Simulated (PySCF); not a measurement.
Gas-phase reaction: 2 GaF3 + GaCl3 → 3 GaCl + 6 F

Method: PySCF energies (xtb for GFN2) plus ideal-gas RRHO corrections (1 bar). † marks an energy on the PBE0/def2-TZVP geometry and frequencies; other levels use their own. MP2 and CCSD(T) freeze the core. Open shells (unrestricted): F (multiplicity 2, electronic degeneracy 6); the rest are closed-shell singlets. GFN2 has no spin-polarisation term. Spin-orbit splitting is ignored; it lowers the true energy and changes the entropy of F. Ga: all electrons, no relativistic terms. MP2 isn't extrapolated to the basis-set limit; its ΔH°(298 K) is 2601.9 kJ in def2-SVP and 2687.8 kJ in def2-TZVPP. CCSD(T) isn't extrapolated to the basis-set limit; its ΔH°(298 K) is 2382.3 kJ in def2-SVP and 2472.4 kJ in def2-TZVPP. The harmonic model lacks anharmonicity and excited electronic states, which grow with temperature; levels with a mode under 35 cm⁻¹ are left out.

```json
[
 {"level": "BLYP/def2-TZVP†", "ΔE electronic, kJ": "2401", "ΔH°(298 K), kJ": "2382", "ΔS°(298 K), J/K": "772", "ΔG°(800 K), kJ": "1761"},
 {"level": "CCSD(T)/def2-SVP†", "ΔE electronic, kJ": "2401", "ΔH°(298 K), kJ": "2382", "ΔS°(298 K), J/K": "772", "ΔG°(800 K), kJ": "1761"},
 {"level": "GFN2-xTB", "ΔE electronic, kJ": "2370", "ΔH°(298 K), kJ": "2360", "ΔS°(298 K), J/K": "734", "ΔG°(800 K), kJ": "1773"},
 {"level": "HF/def2-TZVP†", "ΔE electronic, kJ": "1731", "ΔH°(298 K), kJ": "1712", "ΔS°(298 K), J/K": "772", "ΔG°(800 K), kJ": "1091"},
 {"level": "M06-2X/def2-TZVP†", "ΔE electronic, kJ": "2546", "ΔH°(298 K), kJ": "2527", "ΔS°(298 K), J/K": "772", "ΔG°(800 K), kJ": "1906"},
 {"level": "MP2/def2-SVP†", "ΔE electronic, kJ": "2621", "ΔH°(298 K), kJ": "2602", "ΔS°(298 K), J/K": "772", "ΔG°(800 K), kJ": "1981"},
 {"level": "PBE/def2-SVP", "ΔE electronic, kJ": "2569", "ΔH°(298 K), kJ": "2551", "ΔS°(298 K), J/K": "768", "ΔG°(800 K), kJ": "1934"},
 {"level": "PBE0/def2-QZVP†", "ΔE electronic, kJ": "2443", "ΔH°(298 K), kJ": "2424", "ΔS°(298 K), J/K": "772", "ΔG°(800 K), kJ": "1803"},
 {"level": "PBE0/def2-TZVP", "ΔE electronic, kJ": "2425", "ΔH°(298 K), kJ": "2406", "ΔS°(298 K), J/K": "772", "ΔG°(800 K), kJ": "1785"},
 {"level": "r2SCAN/def2-TZVP†", "ΔE electronic, kJ": "2523", "ΔH°(298 K), kJ": "2505", "ΔS°(298 K), J/K": "772", "ΔG°(800 K), kJ": "1883"},
 {"level": "ωB97X-V/def2-TZVP†", "ΔE electronic, kJ": "2516", "ΔH°(298 K), kJ": "2497", "ΔS°(298 K), J/K": "772", "ΔG°(800 K), kJ": "1876"}
]
```
ΔH° is lowest at HF/def2-TZVP† and highest at MP2/def2-SVP†. No reference value is set beside these.
